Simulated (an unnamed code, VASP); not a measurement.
# Mg3SbF3 in two plane-wave programs, part 2 of 3

Aim: how closely do two programs agree when they are given the same cell, functional and k mesh? The cell is generated by rule, not measured, and may not be a known phase. The cell is taken from a series of runs on this material, whose earlier steps may have relaxed, scaled, displaced or heated it; both programs get it as it stands.

VASP 6.6.1 and the unnamed code.

So far: The structure; VASP: zone-centre phonons, PBEsol.

## (2) VASP: zone-centre phonons, PBEsol (continued)

Level of this step: PBEsol; plane waves and PAW (Mg, Sb, F); invented cell (VASP).

OUTCAR, selected parts (step 2):

```text
ion  position               nearest neighbor table
   1  0.584  0.584  0.985-   6 1.91   7 1.91   4 2.75   4 2.96   2 3.10   3 3.10
   2  0.985  0.584  0.584-   7 1.91   5 1.91   4 2.75   4 2.96   1 3.10   3 3.10
   3  0.584  0.985  0.584-   6 1.91   5 1.91   4 2.75   4 2.96   1 3.10   2 3.10
   4  0.457  0.457  0.457-   1 2.75   2 2.75   3 2.75   1 2.96   2 2.96   3 2.96
   5  0.928  0.928  0.541-   2 1.91   3 1.91
   6  0.541  0.928  0.928-   3 1.91   1 1.91
   7  0.928  0.541  0.928-   2 1.91   1 1.91

  LATTYP: Found a trigonal (rhomboedric) cell.
 ALAT       =     5.3897513633
 COS(alpha) =    -0.0277750366

 Subroutine GETGRP returns: Found  6 space group operations
 (whereof  6 operations were pure point group operations)

The static configuration has the point symmetry C_3v.

 Found     32 irreducible k-points:

   k-points           NKPTS =     32   k-points in BZ     NKDIM =     32   number of bands    NBANDS=     23

   dimension x,y,z NGX =    48 NGY =   48 NGZ =   48
   dimension x,y,z NGXF=    96 NGYF=   96 NGZF=   96

   ENCUT  =  600.0 eV  44.10 Ry    6.64 a.u.  10.76 10.76 10.76*2*pi/ulx,y,z

   NELECT =      32.0000    total number of electrons

 k-points in reciprocal lattice and weights: Automatic mesh
   0.00000000  0.00000000  0.00000000       0.005
   0.16666667  0.00000000  0.00000000       0.028
   0.33333333  0.00000000  0.00000000       0.028
   0.50000000 -0.00000000  0.00000000       0.014
   0.16666667  0.16666667  0.00000000       0.028
   0.33333333  0.16666667  0.00000000       0.056
   0.50000000  0.16666667  0.00000000       0.056
  -0.33333333  0.16666667  0.00000000       0.056
  -0.16666667  0.16666667  0.00000000       0.028
[...]
-0.33333333  0.50000000  0.33333333       0.028
   0.50000000  0.50000000  0.50000000       0.005

 average (electrostatic) potential at core
       1 -39.9039       2 -39.9039       3 -39.9039       4 -89.6771       5 -78.5316
       6 -78.5316       7 -78.5316

  Total       -0.1242950     -0.1242950     -0.1309877      0.0000000      0.0000000     -0.0000000
  in kB       -1.2734163     -1.2734163     -1.3419838      0.0000000      0.0000000     -0.0000000
  external PRESSURE =      -1.2962721 kB  Pullay stress =       0.0000000 kB

  energy-cutoff  :      600.00
  volume of cell :      156.38
[...]
Eigenvectors and eigenvalues of the dynamical matrix
 ----------------------------------------------------

   1 f  =   14.256619 THz    89.576980 2PiTHz  475.549629 cm-1    58.960613 meV
             X         Y         Z           dx          dy          dz
      0.000000 -1.789982  6.511601     0.366870    0.000000    0.000000
      1.550170  0.894991  6.511601    -0.183435    0.317718    0.000000
     -1.550170  0.894991  6.511601    -0.183435   -0.317718   -0.000000
      0.000000  0.000000  4.148599     0.000000   -0.000000   -0.000000
      0.000000  1.724806  7.250325     0.445803   -0.000000   -0.000000
     -1.493726 -0.862403  7.250325    -0.222901    0.386076   -0.000000
      1.493726 -0.862403  7.250325    -0.222901   -0.386076    0.000000

   2 f  =   14.255055 THz    89.567149 2PiTHz  475.497438 cm-1    58.954142 meV
             X         Y         Z           dx          dy          dz
      0.000000 -1.789982  6.511601     0.440436    0.000002    0.000001
      1.550170  0.894991  6.511601     0.281430   -0.091799   -0.129988
     -1.550170  0.894991  6.511601     0.281432    0.091805    0.129987
      0.000000  0.000000  4.148599    -0.009250   -0.000000    0.000000
      0.000000  1.724806  7.250325    -0.604288   -0.000001   -0.000001
     -1.493726 -0.862403  7.250325    -0.252235    0.203253    0.104493
      1.493726 -0.862403  7.250325    -0.252238   -0.203261   -0.104492

   3 f  =   14.255055 THz    89.567149 2PiTHz  475.497438 cm-1    58.954142 meV
             X         Y         Z           dx          dy          dz
      0.000000 -1.789982  6.511601    -0.000003    0.228429    0.150097
      1.550170  0.894991  6.511601    -0.091804    0.387435   -0.075047
     -1.550170  0.894991  6.511601     0.091800    0.387434   -0.075049
      0.000000  0.000000  4.148599     0.000000   -0.009250    0.000000
      0.000000  1.724806  7.250325     0.000005   -0.134886   -0.120658
     -1.493726 -0.862403  7.250325     0.203259   -0.486939    0.060328
      1.493726 -0.862403  7.250325    -0.203255   -0.486936    0.060330

   4 f  =   12.978984 THz    81.549360 2PiTHz  432.932298 cm-1    53.676740 meV
             X         Y         Z           dx          dy          dz
      0.000000 -1.789982  6.511601    -0.409784    0.000185    0.000087
      1.550170  0.894991  6.511601     0.181576    0.341221   -0.153778
     -1.550170  0.894991  6.511601     0.181242   -0.341430    0.153691
      0.000000  0.000000  4.148599    -0.052226   -0.000026   -0.000000
      0.000000  1.724806  7.250325    -0.261748    0.000188    0.000159
     -1.493726 -0.862403  7.250325     0.223534    0.280050   -0.281168
      1.493726 -0.862403  7.250325     0.223260   -0.280147    0.281009

   5 f  =   12.978984 THz    81.549360 2PiTHz  432.932298 cm-1    53.676740 meV
             X         Y         Z           dx          dy          dz
      0.000000 -1.789982  6.511601    -0.000200   -0.378473   -0.177517
      1.550170  0.894991  6.511601    -0.341237    0.212887    0.088683
     -1.550170  0.894991  6.511601     0.341414    0.212553    0.088834
      0.000000  0.000000  4.148599    -0.000026    0.052226    0.000000
      0.000000  1.724806  7.250325    -0.000128   -0.385112   -0.324573
     -1.493726 -0.862403  7.250325    -0.279989    0.100170    0.162149
      1.493726 -0.862403  7.250325     0.280208    0.099896    0.162424

   6 f  =   12.813915 THz    80.512200 2PiTHz  427.426181 cm-1    52.994069 meV
             X         Y         Z           dx          dy          dz
      0.000000 -1.789982  6.511601     0.000000   -0.412365   -0.187807
      1.550170  0.894991  6.511601     0.357119    0.206183   -0.187807
     -1.550170  0.894991  6.511601    -0.357119    0.206183   -0.187807
      0.000000  0.000000  4.148599     0.000000    0.000000   -0.053221
      0.000000  1.724806  7.250325     0.000000    0.247043    0.256987
     -1.493726 -0.862403  7.250325    -0.213945   -0.123521    0.256987
      1.493726 -0.862403  7.250325     0.213945   -0.123521    0.256987

   7 f  =    8.319798 THz    52.274832 2PiTHz  277.518589 cm-1    34.407904 meV
             X         Y         Z           dx          dy          dz
      0.000000 -1.789982  6.511601    -0.000000   -0.391552    0.204488
      1.550170  0.894991  6.511601     0.339094    0.195776    0.204488
     -1.550170  0.894991  6.511601    -0.339094    0.195776    0.204488
      0.000000  0.000000  4.148599    -0.000000   -0.000000   -0.074533
      0.000000  1.724806  7.250325     0.000000   -0.328941   -0.167783
     -1.493726 -0.862403  7.250325     0.284871    0.164470   -0.167783
      1.493726 -0.862403  7.250325    -0.284871    0.164470   -0.167783

   8 f  =    7.580129 THz    47.627358 2PiTHz  252.845901 cm-1    31.348882 meV
             X         Y         Z           dx          dy          dz
      0.000000 -1.789982  6.511601     0.003917    0.000021   -0.000014
      1.550170  0.894991  6.511601    -0.429281   -0.250107   -0.337064
     -1.550170  0.894991  6.511601    -0.429299    0.250117    0.337078
      0.000000  0.000000  4.148599     0.385988   -0.000014    0.000000
      0.000000  1.724806  7.250325    -0.188732   -0.000006   -0.000005
     -1.493726 -0.862403  7.250325     0.088147    0.159863   -0.117893
      1.493726 -0.862403  7.250325     0.088159   -0.159856    0.117898

   9 f  =    7.580129 THz    47.627358 2PiTHz  252.845901 cm-1    31.348882 meV
             X         Y         Z           dx          dy          dz
      0.000000 -1.789982  6.511601    -0.000000    0.573693   -0.389217
      1.550170  0.894991  6.511601     0.250128    0.140494    0.194620
     -1.550170  0.894991  6.511601    -0.250097    0.140476    0.194596
      0.000000  0.000000  4.148599    -0.000014   -0.385988    0.000000
      0.000000  1.724806  7.250325     0.000007   -0.180448   -0.136134
     -1.493726 -0.862403  7.250325    -0.159863    0.096431    0.068071
      1.493726 -0.862403  7.250325     0.159857    0.096443    0.068063

  10 f  =    5.873413 THz    36.903741 2PiTHz  195.915963 cm-1    24.290473 meV
             X         Y         Z           dx          dy          dz
      0.000000 -1.789982  6.511601    -0.000000   -0.035364    0.364210
      1.550170  0.894991  6.511601     0.030626    0.017682    0.364210
     -1.550170  0.894991  6.511601    -0.030626    0.017682    0.364210
      0.000000  0.000000  4.148599     0.000000    0.000000   -0.280665
      0.000000  1.724806  7.250325    -0.000000    0.378229   -0.173547
     -1.493726 -0.862403  7.250325    -0.327556   -0.189114   -0.173547
      1.493726 -0.862403  7.250325     0.327556   -0.189114   -0.173547

  11 f  =    5.053834 THz    31.754176 2PiTHz  168.577760 cm-1    20.900969 meV
             X         Y         Z           dx          dy          dz
      0.000000 -1.789982  6.511601     0.288343   -0.000000   -0.000002
      1.550170  0.894991  6.511601     0.141650   -0.084694   -0.375538
     -1.550170  0.894991  6.511601     0.141649    0.084692    0.375540
      0.000000  0.000000  4.148599    -0.337272    0.000001   -0.000000
      0.000000  1.724806  7.250325     0.307941    0.000001   -0.000002
     -1.493726 -0.862403  7.250325    -0.050618   -0.207016   -0.374772
      1.493726 -0.862403  7.250325    -0.050620    0.207014    0.374774

  12 f  =    5.053834 THz    31.754176 2PiTHz  168.577760 cm-1    20.900969 meV
             X         Y         Z           dx          dy          dz
      0.000000 -1.789982  6.511601     0.000001    0.092752    0.433635
      1.550170  0.894991  6.511601    -0.084693    0.239445   -0.216819
     -1.550170  0.894991  6.511601     0.084694    0.239445   -0.216816
      0.000000  0.000000  4.148599    -0.000001   -0.337272    0.000000
    [... 91 further lines ...]
     -1.493726 -0.862403  7.250325     0.279790    0.008325    0.004250
      1.493726 -0.862403  7.250325     0.279703    0.004585   -0.004137

 MACROSCOPIC STATIC DIELECTRIC TENSOR IONIC CONTRIBUTION
 ------------------------------------------------------
           3.078305     0.000000    -0.000000
           0.000000     3.078305     0.000000
          -0.000000     0.000000     3.810995
 ------------------------------------------------------

 ELASTIC MODULI CONTR FROM IONIC RELAXATION (kBar)
 Direction    XX          YY          ZZ          XY          YZ          ZX
 --------------------------------------------------------------------------------
 XX        -625.4782    -55.3246   -106.9169     -0.0000   -136.2421     -0.0000
 YY         -55.3246   -625.4782   -106.9169      0.0000    136.2421      0.0000
 ZZ        -106.9169   -106.9169   -372.8576      0.0000     -0.0000      0.0000
 XY          -0.0000      0.0000      0.0000   -285.0768     -0.0000   -135.7567
 YZ        -136.2421    136.2421     -0.0000     -0.0000   -166.1618     -0.0000
 ZX          -0.0000      0.0000      0.0000   -135.7567     -0.0000   -168.1034
 --------------------------------------------------------------------------------

 PIEZOELECTRIC TENSOR IONIC CONTR  for field in x, y, z        (C/m^2)
          XX          YY          ZZ          XY          YZ          ZX
  --------------------------------------------------------------------------------
  x    -0.00000    -0.00000    -0.00000     0.27875    -0.00000     0.31420
  y     0.27875    -0.27875     0.00000    -0.00000     0.32673     0.00000
  z     0.54690     0.54690     0.27631     0.00000     0.00000    -0.00000
```

The dielectric response converges more slowly with the mesh than energies do, so tensor and charges may still move on a finer one.

(Continued in part 3 of 3.)

[Lines on the potential files, build, host, timing and source positions are cut from VASP's logs without a mark.]

[Logs are printed without paths, hosts, clocks, repeated set-up lines and the standing remarks that a program may print on its own settings, such as how far it seeks lower states.]

[Hosts, paths, dates, database ids (printed as entryN), source tags and the programs' standing remarks are cut or masked in the printed files.]

[VASP runs that did not converge can be left out without a line of their own.]
